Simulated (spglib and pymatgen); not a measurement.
**KPO$_{3}$: a form to analyse**

An unreduced description of a crystal follows.

```yaml
crystal:
  lattice:
    - [-7.16659, 6.29663, 9.11893]
    - [2.65613, -2.28842, -13.26441]
    - [2.84142, -7.00342, -9.86308]
  atoms:
    - { symbol: K, position: [0.36021, 0.14809, 0.74748] }
    - { symbol: K, position: [0.86021, 0.14809, 0.93252] }
    - { symbol: K, position: [0.39613, 0.64809, 0.78340] }
    - { symbol: K, position: [0.89613, 0.64809, 0.96844] }
    - { symbol: O, position: [0.46195, 0.64809, 0.23162] }
    - { symbol: O, position: [0.29439, 0.14809, 0.06406] }
    - { symbol: O, position: [0.38830, 0.92782, 0.20446] }
    - { symbol: O, position: [0.86804, 0.86836, 0.51146] }
    - { symbol: O, position: [0.86804, 0.42782, 0.95200] }
    - { symbol: O, position: [0.79439, 0.14809, 0.48430] }
    - { symbol: O, position: [0.36804, 0.86836, 0.74366] }
    - { symbol: O, position: [0.38830, 0.36836, 0.76392] }
    - { symbol: O, position: [0.88830, 0.92782, 0.97226] }
    - { symbol: O, position: [0.96195, 0.64809, 0.65186] }
    - { symbol: O, position: [0.88830, 0.36836, 0.53172] }
    - { symbol: O, position: [0.36804, 0.42782, 0.18420] }
    - { symbol: P, position: [0.44765, 0.14809, 0.09990] }
    - { symbol: P, position: [0.30869, 0.64809, 0.96094] }
    - { symbol: P, position: [0.80869, 0.64809, 0.61602] }
    - { symbol: P, position: [0.94765, 0.14809, 0.75498] }
```

**Question.** Reduce this cell to its standard setting and name the space group.

**Answer.** Orthorhombic, point group mmm, Pearson symbol oP20; the primitive cell holds 20 atoms. Sites, in one of the equivalent choices of origin:

Space group Pnma (No. 62); a = 4.445 Å, b = 5.817 Å, c = 12.426 Å, α = β = γ = 90.00°

```
atom  site  symmetry       x       y       z
----  ----  --------  ------  ------  ------
K       4c       .m.  0.2680  0.2500  0.0925
P       4c       .m.  0.1805  0.2500  0.8275
O       4c       .m.  0.1662  0.7500  0.2101
O       8d         1  0.2399  0.0297  0.8839
```

Structure: Materials Project mp-13981, relaxed with DFT. Worked out with spglib and pymatgen to 0.01 Å.
